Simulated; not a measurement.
# Collinear and non-collinear states of CrPdO2, part 2 of 2

Aim: rank collinear and non-collinear patterns of moments in one cell of CrPdO2.

PBEsol with U = 3.5 eV on Cr d (ortho-atomic projectors), PAW set soft_1 (files made for PBE).

So far. Step 2 (Starting state): The run ends ferromagnetic, with a net moment of 8.95 μB a cell. Only this order was typed. Step 3 (The same state on a denser mesh): The run ends ferromagnetic, with a net moment of 8.82 μB a cell, against 8.95 μB on the first mesh.

**4. Start: ferro**

Level of this step: DFT on spinors from a typed pattern of moment directions; PBEsol+U, PAW set soft_1; PAW set soft_1.

The parallel pattern comes first.

input.yaml

```yaml
crystal:
  lattice:
    - [4.4161688703, 2.549676286, 0.0]
    - [0.0, 5.099352572, 0.0]
    - [1.4720562901, 0.8498920953, 6.0193976397]
  atoms:
    - { symbol: Cr, position: [0.5, 0.0, 0.5], spin: 2.45, spin_axis: [0.0, 0.0, 1.0] }
    - { symbol: Cr, position: [0.8333333333, 0.3333333333, 0.5], spin: 2.45, spin_axis: [0.0, 0.0, 1.0] }
    - { symbol: Cr, position: [0.1666666667, 0.6666666667, 0.5], spin: 2.45, spin_axis: [0.0, 0.0, 1.0] }
    - { symbol: Pd, position: [0.0, 0.0, 0.0] }
    - { symbol: Pd, position: [0.3333333333, 0.3333333333, 0.0] }
    - { symbol: Pd, position: [0.6666666667, 0.6666666667, 0.0] }
    - { symbol: O, position: [0.11132591, 0.0, 0.66602227] }
    - { symbol: O, position: [0.4446592433, 0.3333333333, 0.66602227] }
    - { symbol: O, position: [0.7779925767, 0.6666666667, 0.66602227] }
    - { symbol: O, position: [0.88867409, 0.0, 0.33397773] }
    - { symbol: O, position: [0.2220074233, 0.3333333333, 0.33397773] }
    - { symbol: O, position: [0.5553407567, 0.6666666667, 0.33397773] }
kpoints:
  mp_grid: { grid: [9, 9, 7] }
hamiltonian:
  xc: pbesol
  hubbard:
    projectors: ortho-atomic
    sites: [{ species: Cr, l: d, u_eff: 3.5 }]
  pseudopotentials: { kind: paw, paw: { folder: soft_1 }, xc_functional: pbe }
scf:
  occupations: { method: fermi_dirac, width: 0.05 }
  max_iter: 120
  convergence: { dr2_threshold: 1.0e-08 }
  lower_state_search: "off"
basis:
  ecutwfc: 420.0
magnetization:
  noncollinear: true
```

Started as:

```
> dft run input.yaml --threads 2 --pin off --max-ram 5632MiB --backend cpu --events-out ev --progress --plain --runs-dir out
```

Numbers of over 12 decimals in the logs are rounded to 6 here.

Output:

```text
[...]
Crystal: 12 atoms, lattice volume = 135.554 Å³
Basis set: ecut = 420 eV, 2691 PW (Γ)
Bands: 160, of which v1, the nominal top of the filled ones, is band 132 counted from 1 (131 counted from 0)
Symmetry: 6 space group operations + 6 with time reversal
[...]
k-points: 160 of 567 (time reversal used)
[...]
Starting moments: Σ|m| = 7.35 μB on 3 of 12 sites
[...]
SCF iter   1: F=—  HF=-34126.648759 eV  |F-HF|=—  |Δ(HF+E_count)|=         —  Δρ=1.27e-1  dr2=3.32e1  dr2_m=1.89e0  ethr=3.10e-3  |M|=9.25e0 ∫|m|=1.03e1 μB  |m|>n=0.0e0 m-floor=0.0e0 τ_xc=5.6e-28  β_m=1.00  ⟨swp⟩=5.0  Hψ=80396  notcnv=0  defer=42
[...]
spin=Noncollinear: Kerker preconditioning applied to the charge; magnetization (m_x, m_y, m_z) channels mix plain (no charge-response kernel on spin).
SCF iter   2: F=—  HF=-34125.541677 eV  |F-HF|=—  |Δ(HF+E_count)|=    1.11e0  Δρ=6.46e-2  dr2=3.82e0  dr2_m=1.86e-1  ethr=3.10e-3  |M|=8.79e0 ∫|m|=9.99e0 μB  |m|>n=0.0e0 m-floor=0.0e0 τ_xc=7.9e-28  β_m=0.30  ⟨swp⟩=2.8  Hψ=53031  notcnv=0  defer=1166
[...]
SCF iter  16: F=-34127.476462 eV  HF=-34127.476462 eV  |F-HF|=1.75e-10  |Δ(HF+E_count)|=   2.05e-9  Δρ=6.23e-7  dr2=5.19e-10  dr2_m=4.33e-11  ethr=6.99e-12  |M|=8.82e0 ∫|m|=9.54e0 μB  |m|>n=0.0e0 m-floor=0.0e0 τ_xc=4.0e-28  ⟨swp⟩=1.0  Hψ=62460  notcnv=0
SCF 1 converged in 16 iterations: F = -34127.476462 eV  dr2 = 5.19e-10
[...]
SCF converged after 16 iterations
Stability not checked: this state was not tested for a lower state beside it, because this non-collinear magnet's GGA is evaluated by the locally collinear projection, under which the energy is not smooth in the magnetisation (locally_collinear_gga; see scf.lower_state_search)
an eigenvalue changed by more than its tolerance at an iteration that met the thresholds in force, so the SCF went on 1 time: the last check found none over its tolerance
Magnetization: |M| = 8.8229 μB,  M = (+0.0000, +0.0000, +8.8229) μB
Absolute magnetization: 9.5540 μB (∫|m|, with the PAW one-centre terms)
Moment direction: held on its axis by an average over the rotations of spin about it
  site 0: m = (+0.0000, +0.0000, +2.4462) μB, |m| = 2.4462 μB  (R = 0.81 Å)
  site 1: m = (+0.0000, +0.0000, +2.4462) μB, |m| = 2.4462 μB  (R = 0.81 Å)
  site 2: m = (+0.0000, +0.0000, +2.4462) μB, |m| = 2.4462 μB  (R = 0.81 Å)
  site 3: m = (+0.0000, +0.0000, -0.0139) μB, |m| = 0.0139 μB  (R = 0.83 Å)
  site 4: m = (+0.0000, +0.0000, -0.0139) μB, |m| = 0.0139 μB  (R = 0.83 Å)
  site 5: m = (+0.0000, +0.0000, -0.0139) μB, |m| = 0.0139 μB  (R = 0.83 Å)
  site 6: m = (+0.0000, +0.0000, -0.0385) μB, |m| = 0.0385 μB  (R = 0.81 Å)
  site 7: m = (+0.0000, +0.0000, -0.0385) μB, |m| = 0.0385 μB  (R = 0.81 Å)
  site 8: m = (+0.0000, +0.0000, -0.0385) μB, |m| = 0.0385 μB  (R = 0.81 Å)
  site 9: m = (+0.0000, +0.0000, -0.0385) μB, |m| = 0.0385 μB  (R = 0.81 Å)
  site 10: m = (+0.0000, +0.0000, -0.0385) μB, |m| = 0.0385 μB  (R = 0.81 Å)
  site 11: m = (+0.0000, +0.0000, -0.0385) μB, |m| = 0.0385 μB  (R = 0.81 Å)
Free energy (F): -34127.476462 eV
[...]
Internal energy: -34127.460373 eV  (E = F + TS)
E sigma→0 (E₀):  -34127.468418 eV
Entropy (-TS):   -0.016088 eV (-1.341 meV/atom)
Fermi energy:    13.391292 eV
[...]
--- Hubbard shell moments (per corrected site; Tr N, ν in electrons; μ in μ_B) ---
  shell 0: Tr N=4.4209  μ_S=(+0.0000, -0.0000, +2.9182)  μ_L=(+0.0000, +0.0000, +0.0000)  μ=(+0.0000, +0.0000, +2.9182)  ν=0.0000 along (+0.000, +0.000, +1.000)
[...]
Occupation matrices written to <dir>
```

Elapsed: 10 min, on 2 threads of Arm Neoverse V2, shared host; peak memory 4.8 GiB.

It ends ferromagnetic; the largest site carries 2.45 μB.

Spin moment in the atom's sphere by atom:

| atom | x (μB) | y (μB) | z (μB) | size |
| --- | --- | --- | --- | --- |
| Cr1 | 0.00 | 0.00 | 2.45 | 2.45 |
| Cr2 | 0.00 | 0.00 | 2.45 | 2.45 |
| Cr3 | 0.00 | 0.00 | 2.45 | 2.45 |
| Pd4 | 0.00 | 0.00 | -0.01 | 0.01 |
| Pd5 | 0.00 | 0.00 | -0.01 | 0.01 |
| Pd6 | 0.00 | 0.00 | -0.01 | 0.01 |
| O7 | 0.00 | 0.00 | -0.04 | 0.04 |
| O8 | 0.00 | 0.00 | -0.04 | 0.04 |
| O9 | 0.00 | 0.00 | -0.04 | 0.04 |
| O10 | 0.00 | 0.00 | -0.04 | 0.04 |
| O11 | 0.00 | 0.00 | -0.04 | 0.04 |
| O12 | 0.00 | 0.00 | -0.04 | 0.04 |

**5. Start: collinear ++-**

A symmetric pattern; a run keeps it where it is stationary.

Edit input.yaml of step 4 so:

```diff
@@ -8,3 +8,3 @@
     - { symbol: Cr, position: [0.8333333333, 0.3333333333, 0.5], spin: 2.45, spin_axis: [0.0, 0.0, 1.0] }
-    - { symbol: Cr, position: [0.1666666667, 0.6666666667, 0.5], spin: 2.45, spin_axis: [0.0, 0.0, 1.0] }
+    - { symbol: Cr, position: [0.1666666667, 0.6666666667, 0.5], spin: 2.45, spin_axis: [0.0, 0.0, -1.0] }
     - { symbol: Pd, position: [0.0, 0.0, 0.0] }
@@ -35 +35,6 @@
   noncollinear: true
+output:
+  write_density: true
+  write_potential: true
+  elf: true
+  volumetric_format: npy
```

Output:

```text
[...]
Crystal: 12 atoms, lattice volume = 135.554 Å³
Basis set: ecut = 420 eV, 2691 PW (Γ)
Bands: 160, of which v1, the nominal top of the filled ones, is band 132 counted from 1 (131 counted from 0)
Symmetry: 2 space group operations + 2 with time reversal
[...]
k-points: 160 of 567 (time reversal used)
[...]
k-point 1: bands = [... 128 lower, 12.3188, 12.3534, 12.3579, 13.8111, 13.8415, 13.8490, 14.0052, 15.9270, ... 24 higher]
  k-point 2: bands = [... 128 lower, 12.5816, 12.5888, 12.5909, 13.8233, 13.8376, 13.8974, 13.9545, 15.9883, ... 24 higher]
  k-point 159: bands = [... 128 lower, 12.5897, 12.6549, 12.6644, 13.0045, 13.0337, 13.4283, 13.4545, 15.5528, ... 24 higher]
Occupation matrices written to <dir>
[key lines of the parts left out:]
SCF converged after 16 iterations
Magnetization: |M| = 2.9354 μB,  M = (+0.0000, +0.0000, +2.9354) μB
Free energy (F): -34127.477816 eV
Fermi energy:    13.413206 eV
```

Run time: 11 min. Hardware: 2 threads; peak memory 4.8 GiB.

It ends ferrimagnetic; the largest site carries 2.42 μB.

Spin moment in the atom's sphere by atom:

| atom | x (μB) | y (μB) | z (μB) | size |
| --- | --- | --- | --- | --- |
| Cr1 | 0.00 | 0.00 | 2.42 | 2.42 |
| Cr2 | 0.00 | 0.00 | 2.42 | 2.42 |
| Cr3 | 0.00 | 0.00 | -2.39 | 2.39 |
| Pd4 | 0.00 | 0.00 | -0.01 | 0.01 |
| Pd5 | 0.00 | 0.00 | -0.01 | 0.01 |
| Pd6 | 0.00 | 0.00 | -0.01 | 0.01 |
| O7 | 0.00 | 0.00 | -0.01 | 0.01 |
| O8 | 0.00 | 0.00 | -0.01 | 0.01 |
| O9 | 0.00 | 0.00 | -0.01 | 0.01 |
| O10 | 0.00 | 0.00 | -0.01 | 0.01 |
| O11 | 0.00 | 0.00 | -0.01 | 0.01 |
| O12 | 0.00 | 0.00 | -0.01 | 0.01 |

**6. Start: random 1**

Random directions favour no pattern, so the moments can find one that was not thought of.

input.yaml, the sections that differ from step 5:

```yaml
crystal:
  lattice:
    - [4.4161688703, 2.549676286, 0.0]
    - [0.0, 5.099352572, 0.0]
    - [1.4720562901, 0.8498920953, 6.0193976397]
  atoms:
    - { symbol: Cr, position: [0.5, 0.0, 0.5], spin: 2.45, spin_axis: [-0.846884, 0.528333, 0.060423] }
    - { symbol: Cr, position: [0.8333333333, 0.3333333333, 0.5], spin: 2.45, spin_axis: [-0.18979, -0.981774, 0.009956] }
    - { symbol: Cr, position: [0.1666666667, 0.6666666667, 0.5], spin: 2.45, spin_axis: [-0.692496, 0.640548, 0.331885] }
    - { symbol: Pd, position: [0.0, 0.0, 0.0] }
    - { symbol: Pd, position: [0.3333333333, 0.3333333333, 0.0] }
    - { symbol: Pd, position: [0.6666666667, 0.6666666667, 0.0] }
    - { symbol: O, position: [0.11132591, 0.0, 0.66602227] }
    - { symbol: O, position: [0.4446592433, 0.3333333333, 0.66602227] }
    - { symbol: O, position: [0.7779925767, 0.6666666667, 0.66602227] }
    - { symbol: O, position: [0.88867409, 0.0, 0.33397773] }
    - { symbol: O, position: [0.2220074233, 0.3333333333, 0.33397773] }
    - { symbol: O, position: [0.5553407567, 0.6666666667, 0.33397773] }
# kpoints, hamiltonian, scf, basis, magnetization: as in step 5
# output: removed
```

Started as:

```
> dft run input.yaml --threads 4 --pin off --max-ram 11264MiB --backend cpu --events-out ev --progress --plain --runs-dir out
```

Output:

```text
Engine: dft, aarch64-unknown-linux-gnu
Pseudopotentials: kind: paw
Pseudopotential: Cr, paw, valence charge 14, recommended cutoff 420 eV (normal), soft_1/Cr.paw
Pseudopotential: Pd, paw, valence charge 18, recommended cutoff 420 eV (normal), soft_1/Pd.paw
Pseudopotential: O, paw, valence charge 6, recommended cutoff 420 eV (normal), soft_1/O.paw
Functional definition: PBEsol
  exchange = pbesol_x
  correlation = pbesol_c
Crystal: 12 atoms, lattice volume = 135.554 Å³
Basis set: ecut = 420 eV, 2691 PW (Γ)
[...]
SCF iter  17: F=—  HF=-34127.478368 eV  |F-HF|=—  |Δ(HF+E_count)|=   2.62e-8  Δρ=4.98e-6  dr2=4.39e-9  dr2_m=1.15e-8  ethr=1.33e-11  |M|=5.37e0 ∫|m|=9.47e0 μB  |m|>n=0.0e0 m-floor=0.0e0 τ_xc=3.2e-2 mc-row=0.0e0  β_m=0.57  ⟨swp⟩=4.0  Hψ=221928  notcnv=0
SCF iter  18: F=—  HF=-34127.478368 eV  |F-HF|=—  |Δ(HF+E_count)|=   6.72e-8  Δρ=1.03e-5  dr2=1.79e-9  dr2_m=4.88e-8  ethr=8.60e-12 (applied; sched 3.33e-12)  |M|=5.37e0 ∫|m|=9.47e0 μB  |m|>n=0.0e0 m-floor=0.0e0 τ_xc=3.2e-2 mc-row=0.0e0  β_m=0.77  ⟨swp⟩=5.2  Hψ=300962  notcnv=0
```

Run time: 42 min. Hardware: 4 threads; peak memory 11 GiB.

The run was cut off at the time left to it in the session, and no result is taken from it.

**7. Start: umbrella**

input.yaml, the sections that differ from step 6:

```yaml
crystal:
  lattice:
    - [4.4161688703, 2.549676286, 0.0]
    - [0.0, 5.099352572, 0.0]
    - [1.4720562901, 0.8498920953, 6.0193976397]
  atoms:
    - { symbol: Cr, position: [0.5, 0.0, 0.5], spin: 2.45, spin_axis: [0.894427, 0.0, 0.447214] }
    - { symbol: Cr, position: [0.8333333333, 0.3333333333, 0.5], spin: 2.45, spin_axis: [-0.447214, 0.774597, 0.447214] }
    - { symbol: Cr, position: [0.1666666667, 0.6666666667, 0.5], spin: 2.45, spin_axis: [-0.447214, -0.774597, 0.447214] }
    - { symbol: Pd, position: [0.0, 0.0, 0.0] }
    - { symbol: Pd, position: [0.3333333333, 0.3333333333, 0.0] }
    - { symbol: Pd, position: [0.6666666667, 0.6666666667, 0.0] }
    - { symbol: O, position: [0.11132591, 0.0, 0.66602227] }
    - { symbol: O, position: [0.4446592433, 0.3333333333, 0.66602227] }
    - { symbol: O, position: [0.7779925767, 0.6666666667, 0.66602227] }
    - { symbol: O, position: [0.88867409, 0.0, 0.33397773] }
    - { symbol: O, position: [0.2220074233, 0.3333333333, 0.33397773] }
    - { symbol: O, position: [0.5553407567, 0.6666666667, 0.33397773] }
# kpoints, hamiltonian, scf, basis, magnetization: as in step 6
```

Output:

```text
Engine: dft, aarch64-unknown-linux-gnu
Pseudopotentials: kind: paw
Pseudopotential: Cr, paw, valence charge 14, recommended cutoff 420 eV (normal), soft_1/Cr.paw
Pseudopotential: Pd, paw, valence charge 18, recommended cutoff 420 eV (normal), soft_1/Pd.paw
Pseudopotential: O, paw, valence charge 6, recommended cutoff 420 eV (normal), soft_1/O.paw
Functional definition: PBEsol
  exchange = pbesol_x
  correlation = pbesol_c
Crystal: 12 atoms, lattice volume = 135.554 Å³
Basis set: ecut = 420 eV, 2691 PW (Γ)
[...]
SCF iter  16: F=—  HF=-34127.478320 eV  |F-HF|=—  |Δ(HF+E_count)|=   2.27e-7  Δρ=1.32e-5  dr2=3.85e-8  dr2_m=8.18e-8  ethr=5.50e-11  |M|=4.30e0 ∫|m|=9.46e0 μB  |m|>n=0.0e0 m-floor=0.0e0 τ_xc=3.9e-2 mc-row=0.0e0  β_m=0.13  ⟨swp⟩=4.6  Hψ=231057  notcnv=0
SCF iter  17: F=—  HF=-34127.478321 eV  |F-HF|=—  |Δ(HF+E_count)|=   5.26e-7  Δρ=1.67e-5  dr2=2.36e-9  dr2_m=1.13e-7  ethr=2.92e-11  |M|=4.31e0 ∫|m|=9.46e0 μB  |m|>n=0.0e0 m-floor=0.0e0 τ_xc=3.9e-2 mc-row=0.0e0  β_m=0.62  ⟨swp⟩=5.3  Hψ=278228  notcnv=0
```

The job ended after 35 min (4 threads; peak memory 11 GiB).

The run was cut off at the time left to it in the session, and no result is taken from it.

**8. Side runs that gave no result**

| changed | outcome |
| --- | --- |
| none (memory cap of the command) | refused or stopped by the program |

[Logs and program files are shortened in this print: banners, set-up blocks, solver, clock and traceback lines can be left out without a mark of their own.]

[Logs are printed without paths, hosts, clocks, repeated set-up lines and the standing remarks that a program may print on its own settings, such as how far it seeks lower states.]

[Hosts, paths, dates, database ids (printed as entryN), source tags and the programs' standing remarks are cut or masked in the printed files.]
